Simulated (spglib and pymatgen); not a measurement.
This cell was written in a non-standard basis with a shifted origin.

```xyz
22
Lattice="13.1603 -1.9994 -16.4732 4.7724 1.9994 16.4732 13.7388 0.0000 16.4732" Properties=species:S:1:pos:R:3 pbc="T T T"
Au    20.2334     0.3519    17.0794
Au    15.0693     0.3519    13.3861
Au    13.3127     0.3519     5.3110
Au     8.2512     0.3519     8.6814
Er    11.6631     0.3519    14.9461
Er    21.2147    -1.6475    -4.0392
Er     2.5382     0.3519     4.2567
Er    27.2483     0.3519    18.0316
Er    17.6514     0.3519    15.2328
Er    16.7422     0.3519     6.5267
Er     4.8217     0.3519     7.4656
Er    15.5749     0.3519     9.9564
Er    19.0258     0.3519     9.7357
Er    23.6397     0.3519    15.5194
Er    10.7820     0.3519     6.9962
Er    26.0419    -1.6475     1.9422
Er    22.4212     0.3519    12.0501
Er     5.9890     0.3519     4.0359
Te    12.5098     0.3519     9.6549
Te    19.4552     0.3519    12.7684
Te    15.8476     0.3519    17.6971
Te     9.0541     0.3519     4.3374
```

Question: Find the space group, the conventional cell and the occupied Wyckoff positions.

Answer: Monoclinic, point group 2/m, Pearson symbol mS44; the primitive cell holds 22 atoms. Sites, in one of the equivalent choices of origin:

Space group C2/m (No. 12); a = 17.933 Å, b = 3.999 Å, c = 16.999 Å, α = 90.00°, β = 104.28°, γ = 90.00°

```
atom  site  symmetry       x       y       z
----  ----  --------  ------  ------  ------
Er      4i         m  0.0014  0.0000  0.3337
Er      4i         m  0.1743  0.0000  0.5285
Er      4i         m  0.1907  0.0000  0.3203
Er      4i         m  0.3380  0.0000  0.0174
Er      4i         m  0.0749  0.5000  0.1699
Er      4i         m  0.2792  0.5000  0.1932
Er      2d       2/m  0.0000  0.5000  0.5000
Er      2a       2/m  0.0000  0.0000  0.0000
Te      4i         m  0.0656  0.0000  0.8504
Te      4i         m  0.3659  0.0000  0.3386
Au      4i         m  0.1702  0.0000  0.1121
Au      4i         m  0.3828  0.0000  0.6023
```

The structure is the DFT-relaxed one (GGA, GGA+U or r2SCAN) of Materials Project entry mp-1190197. (spglib and pymatgen; tolerance 0.01 Å.)
